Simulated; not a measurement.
Input and output of a self-consistent single point for PdIn (P4mm, 2 atoms in the cell) (unnamed code).

Level of theory: PBE (plane waves, PAW; the unnamed code).

```
PdIn
1.0
    3.25975     0.00000     0.00000
    0.00000     3.25975     0.00000
    0.00000     0.00000     3.25975
In Pd
1 1
Direct
  0.50000   0.50000   0.51534
  0.00000   0.00000   0.00000
```

Reference input (self-consistent single point, DFT, PBE, plane waves, default PAW files): basis.ecutwfc = 420 eV; kpoints.mp_grid.grid = 10 10 10; hamiltonian.xc = pbe; hamiltonian.pseudopotentials = {kind: paw} (the program's default PAW files); scf.occupations.method = gaussian; scf.occupations.width = 0.1 eV. This run's input differs from it in these lines:

Input for the unnamed code:
```diff
@@ -10,3 +10,3 @@
 basis:
-  ecutwfc: 420.0
+  ecutwfc: 335.0
 kpoints:
```

The program printed (abridged):

```
SCF iter   1: F=—  HF=-12571.610160 eV  |F-HF|=—  |Δ(HF+E_count)|=         —  Δρ=2.08e-3  dr2=6.67e-4  ethr=1.77e-3  ⟨swp⟩=5.5  Hψ=10838  notcnv=0
all-band conjugate gradients solve this SCF's bands
preconditioner: auto → none
SCF iter   2: F=—  HF=-12571.610742 eV  |F-HF|=—  |Δ(HF+E_count)|=   5.81e-4  Δρ=1.28e-3  dr2=4.94e-4  ethr=2.15e-6  ⟨swp⟩=2.9  Hψ=5593  notcnv=0
SCF iter   3: F=—  HF=-12571.610749 eV  |F-HF|=—  |Δ(HF+E_count)|=   6.78e-6  Δρ=4.66e-4  dr2=5.16e-5  ethr=1.59e-6  ⟨swp⟩=2.0  Hψ=3192  notcnv=0
SCF iter   4: F=—  HF=-12571.610683 eV  |F-HF|=—  |Δ(HF+E_count)|=   6.59e-5  Δρ=4.98e-5  dr2=4.24e-7  ethr=1.66e-7  ⟨swp⟩=2.0  Hψ=4304  notcnv=0
iter 5 did not close the SCF: its close was put off for the readings that it lacked (scf_convergence_deferred on its scf_iter line)
SCF iter   5: F=-12571.610683 eV  HF=-12571.610683 eV  |F-HF|=7.52e-8  |Δ(HF+E_count)|=   1.62e-8  Δρ=1.55e-5  dr2=8.06e-8  ethr=1.37e-9  ⟨swp⟩=2.0  Hψ=3597  notcnv=0
SCF iter   6: F=-12571.610683 eV  HF=-12571.610683 eV  |F-HF|=1.80e-9  |Δ(HF+E_count)|=   2.08e-8  Δρ=3.44e-6  dr2=2.74e-9  ethr=2.60e-10  ⟨swp⟩=3.2  Hψ=9394  notcnv=0
SCF 1 converged in 6 iterations: F = -12571.610683 eV  dr2 = 2.74e-9
Free energy (F): -12571.610683 eV
Internal energy: -12571.605513 eV  (E = F + TS)
E sigma→0 (E₀):  -12571.608098 eV
Entropy (-TS):   -0.005170 eV (-2.585 meV/atom)
Fermi energy:    17.130857 eV
--- Forces (eV/Å), atoms counted from 1 ---
  atom   1  In     0.00000000     0.00000000    -0.22468779
  atom   2  Pd     0.00000000     0.00000000     0.22470051
--- Stress (GPa, compression-positive) ---
        5.639793       0.000000       0.000000
        0.000000       5.639793       0.000000
        0.000000       0.000000       5.515068
  P = ⅓ Tr σ = 5.5982 GPa (55.982 kbar)
  The stress holds the Pulay correction. Without it, at fixed plane waves, as pw.x and ABINIT print it: P = 3.4129 GPa
```

The run converged in 6 iterations. Against the reference run the free energy goes up by 16.2 meV/atom, the pressure hardly changes (5.53 to 5.60 GPa) and the largest force moves little (0.222 to 0.225 eV/Å).

The starting cell has typed, rounded lattice constants, without a prior relaxation at this level. Its lattice was rescaled by up to half a per cent. One atom was moved a little off its site on purpose. Spin polarisation is off. The unnamed code's pressure includes its estimate of the finite-basis (Pulay) stress. Without the estimate this run gives 3.41 GPa. The cutoff lies below the one recommended for these files.
